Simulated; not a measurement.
Related cells compared by their band gap.

Cell A: a slab of Si (diamond, Fd-3m) cut along (110), 16 atoms, rectangular cell of 3.87 × 5.47 Å (21.2 Å²), symmetry Pmna within 0.02 Å, 12.1 Å thick under 16 Å of vacuum, in-plane vectors held at the crystal's; planes from bottom to top: H2 | Si2 × 6 | H2; added, foreign or displaced atoms, above the top plane and below the bottom plane: four times H bound to 1 Si at 1.50 Å; spin state with PBE: run without spin, k-point mesh 6×4×1.
```
CELL_PARAMETERS angstrom
      3.86787     0.00000     0.00000
      0.00000     5.46999     0.00000
      0.00000     0.00000    28.12074
ATOMIC_POSITIONS crystal
  Si 0.50000 0.50034 0.39710
  Si 0.50000 0.24744 0.32904
  Si 0.00000 0.00256 0.32904
  Si 0.00000 0.74966 0.39710
  Si 0.00000 0.00021 0.46568
  Si 0.00000 0.74979 0.53432
  Si 0.50000 0.24979 0.46568
  Si 0.50000 0.50021 0.53432
  Si 0.50000 0.50256 0.67096
  Si 0.50000 0.24966 0.60290
  Si 0.00000 0.00034 0.60290
  Si 0.00000 0.74744 0.67096
  H  0.50000 0.40613 0.28537
  H  0.00000 0.84387 0.28537
  H  0.50000 0.34387 0.71463
  H  0.00000 0.90613 0.71463
```

Cell B: a slab of Si (diamond, Fd-3m) cut along (110), 24 atoms, rectangular cell of 3.87 × 5.47 Å (21.2 Å²), symmetry Pmna within 0.02 Å, 19.8 Å thick under 16 Å of vacuum, in-plane vectors held at the crystal's; planes from bottom to top: H2 | Si2 × 10 | H2; added, foreign or displaced atoms, above the top plane and below the bottom plane: four times H bound to 1 Si at 1.50 Å; spin state with PBE: run without spin, k-point mesh 6×4×1.
```xyz
24
Lattice="3.8679 0.0000 0.0000 0.0000 5.4700 0.0000 0.0000 0.0000 35.8565" Properties=species:S:1:pos:R:3 pbc="T T T"
Si     1.9339     2.7379    11.1688
Si     1.9339     1.3536     9.2575
Si     3.8679     0.0139     9.2575
Si     3.8679     4.0996    11.1688
Si     3.8679     0.0016    13.0976
Si     3.8679     4.1013    15.0305
Si     1.9339     1.3659    13.0976
Si     1.9339     2.7362    15.0305
Si     1.9339     2.7364    18.8941
Si     1.9339     1.3661    16.9624
Si     3.8679     0.0014    16.9624
Si     3.8679     4.1011    18.8941
Si     3.8679     0.0012    20.8260
Si     0.0000     4.1009    22.7588
Si     1.9339     1.3663    20.8260
Si     1.9339     2.7366    22.7588
Si     1.9339     2.7489    26.5989
Si     1.9339     1.3646    24.6877
Si     3.8679     0.0029    24.6877
Si     3.8679     4.0886    26.5989
H      1.9339     2.2148     8.0248
H      3.8679     4.6227     8.0248
H      1.9339     1.8877    27.8317
H      3.8679     4.9498    27.8317
```

Plane-wave PAW calculations with the program, its default PAW set, cutoff 420 eV, 500 eV for r2SCAN. The structures are at rest with PBE, within the held lattices; other levels are single points on them. HSE06 runs on coarser k-point meshes, which give the PBE gaps of the finer ones within 0.03 eV. Neutral cells; Fermi-Dirac smearing of at most 0.05 eV in the solids, energies taken to zero width. The lattices are those relaxed with PBE, so at other levels the solids can be strained, which adds to the spread. Larger cells are relaxed from a start prepared with the learned potential CHGNet, on a coarser mesh till forces fall under 0.03 eV/Å, which some starts already meet. Cells are local rest points, mostly with their start's symmetry. Values are for these cell sizes. A dispersion term ran beside these levels; it doesn't touch the electrons. Gaps are highest filled to lowest empty Kohn-Sham level on the run's k-point mesh, states of defects and surfaces included; edges off the mesh make the true gap smaller, and under 0.08 eV counts as none; a gap is called direct where the least direct separation is within 0.02 eV of it.

### Question
Give the band gap (eV) at the level r2SCAN, cell by cell.

### Answer
```tsv
system	r2SCAN
A	1.20
B	1.05
```

With r2SCAN the value of A exceeds that of B by 0.15 eV.

### Question
And at the other levels?

### Answer
| system | PBE | HSE06 |
|---|---|---|
| A | 0.99 | 1.61 |
| B | 0.85 | 1.46 |

With PBE the value of A exceeds that of B by 0.14 eV. With HSE06 the value of A exceeds that of B by 0.15 eV.
